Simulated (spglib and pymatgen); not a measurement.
This cell was written in a non-standard basis with a shifted origin.

```cif
data_NiO6RuSr2
_chemical_formula_sum 'Ni1 O6 Ru1 Sr2'
_space_group_name_H-M_alt 'P 1'
_space_group_IT_number 1
_cell_length_a 9.71786
_cell_length_b 5.61061
_cell_length_c 5.61061
_cell_angle_alpha 60.000
_cell_angle_beta 54.736
_cell_angle_gamma 106.779
loop_
_space_group_symop_operation_xyz
  'x, y, z'
loop_
_atom_site_label
_atom_site_type_symbol
_atom_site_fract_x
_atom_site_fract_y
_atom_site_fract_z
_atom_site_occupancy
Ni1 Ni 0.46413 0.18457 0.04689 1
O1 O 0.72042 0.69715 0.79060 1
O2 O 0.72042 0.18457 0.79060 1
O3 O 0.72042 0.69715 0.27802 1
O4 O 0.20784 0.18457 0.30318 1
O5 O 0.20784 0.67199 0.81576 1
O6 O 0.20784 0.67199 0.30318 1
Ru1 Ru 0.96413 0.18457 0.54689 1
Sr1 Sr 0.21413 0.18457 0.79689 1
Sr2 Sr 0.71413 0.18457 0.29689 1
```

### Question
Reduce this cell to its standard setting and name the space group.

### Answer
Cubic, point group m-3m, Pearson symbol cF40; the primitive cell holds 10 atoms. Sites, in one of the equivalent choices of origin:

Space group Fm-3m (No. 225); a = 7.935 Å, b = 7.935 Å, c = 7.935 Å, α = 90.00°, β = 90.00°, γ = 90.00°

```csv
atom,site,symmetry,x,y,z
Sr,8c,-43m,0.2500,0.2500,0.2500
Ni,4a,m-3m,0.0000,0.0000,0.0000
Ru,4b,m-3m,0.5000,0.5000,0.5000
O,24e,4m.m,0.0000,0.0000,0.2563
```

Coordinates from mp-1078758 of the Materials Project (computed, not measured). Analysis: spglib and pymatgen, 0.01 Å.
